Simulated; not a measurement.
A self-consistent single point of Os (P-3m1, 2 atoms in the cell) with the unnamed code.

Level of theory: PBE (plane waves, PAW; the unnamed code).

```yaml
crystal:
  lattice:
    - [1.35817, -2.35243, 0.00000]
    - [1.35817, 2.35243, 0.00000]
    - [0.00000, 0.00000, 4.29840]
  atoms:
    - { symbol: Os, position: [0.33333, 0.66667, 0.26163] }
    - { symbol: Os, position: [0.66667, 0.33333, 0.75000] }
```

Reference input (self-consistent single point, DFT, PBE, plane waves, default PAW files): basis.ecutwfc = 420 eV; kpoints.mp_grid.grid = 14 14 8; hamiltonian.xc = pbe; hamiltonian.pseudopotentials = {kind: paw} (the program's default PAW files); scf.occupations.method = fermi_dirac; scf.occupations.width = 0.1 eV. This run's input differs from it in these lines:

Input for the unnamed code:
```diff
@@ -12,3 +12,3 @@
 kpoints:
-  mp_grid: { grid: [14, 14, 8] }
+  mp_grid: { grid: [33, 33, 18] }
 hamiltonian:
```

Log, with long lists cut:

```
SCF iter   1: F=—  HF=-22769.031525 eV  |F-HF|=—  |Δ(HF+E_count)|=         —  Δρ=9.33e-3  dr2=8.28e-3  ethr=1.77e-3  ⟨swp⟩=4.7  Hψ=141094  notcnv=0
all-band conjugate gradients solve this SCF's bands
preconditioner: auto → none
SCF iter   2: F=—  HF=-22769.034560 eV  |F-HF|=—  |Δ(HF+E_count)|=   3.03e-3  Δρ=5.47e-3  dr2=2.82e-3  ethr=2.59e-5  ⟨swp⟩=1.9  Hψ=61994  notcnv=0
SCF iter   3: F=—  HF=-22769.035988 eV  |F-HF|=—  |Δ(HF+E_count)|=   1.43e-3  Δρ=2.53e-4  dr2=1.10e-5  ethr=8.80e-6  ⟨swp⟩=2.0  Hψ=50725  notcnv=0
SCF iter   4: F=—  HF=-22769.035997 eV  |F-HF|=—  |Δ(HF+E_count)|=   9.32e-6  Δρ=9.48e-5  dr2=6.51e-6  ethr=3.43e-8  ⟨swp⟩=2.8  Hψ=64027  notcnv=0
SCF iter   5: F=—  HF=-22769.035996 eV  |F-HF|=—  |Δ(HF+E_count)|=   1.20e-6  Δρ=4.90e-5  dr2=1.73e-6  ethr=2.03e-8  ⟨swp⟩=2.0  Hψ=51625  notcnv=0
SCF iter   6: F=—  HF=-22769.035996 eV  |F-HF|=—  |Δ(HF+E_count)|=   3.88e-7  Δρ=1.32e-5  dr2=1.11e-7  ethr=5.39e-9  ⟨swp⟩=2.0  Hψ=50182  notcnv=0
SCF iter   7: F=-22769.035996 eV  HF=-22769.035996 eV  |F-HF|=1.67e-9  |Δ(HF+E_count)|=   2.40e-8  Δρ=2.09e-6  dr2=2.11e-9  ethr=3.13e-10  ⟨swp⟩=4.0  Hψ=112842  notcnv=0
SCF 1 converged in 7 iterations: F = -22769.035996 eV  dr2 = 2.11e-9
Free energy (F): -22769.035996 eV
Internal energy: -22768.997507 eV  (E = F + TS)
E sigma→0 (E₀):  -22769.016751 eV
Entropy (-TS):   -0.038489 eV (-19.244 meV/atom)
Fermi energy:    26.624707 eV
--- Forces (eV/Å), atoms counted from 1 ---
  atom   1  Os    -0.00000000     0.00000000    -0.97159697
  atom   2  Os     0.00000000    -0.00000000     0.97159697
--- Stress (GPa, compression-positive) ---
       17.531129       0.000000      -0.000000
       -0.000000      17.531129       0.000000
        0.000000       0.000000      17.883996
  P = ⅓ Tr σ = 17.6488 GPa (176.488 kbar)
  The stress holds the Pulay correction. Without it, at fixed plane waves, as pw.x and ABINIT print it: P = 17.5500 GPa
```

The run converged in 7 iterations. Against the reference run the free energy goes down by 1.2 meV/atom, the pressure hardly changes (17.72 to 17.65 GPa) and the largest force moves little (0.967 to 0.972 eV/Å).

The starting cell has typed, rounded lattice constants, without a prior relaxation at this level. Its lattice was rescaled by up to half a per cent. One atom was moved a little off its site on purpose. Spin polarisation is off. With a pressure of about 18 GPa the cell is away from its equilibrium volume at this level. The unnamed code's pressure includes its estimate of the finite-basis (Pulay) stress.

Cost on one core of a shared machine: roughly 40 s.
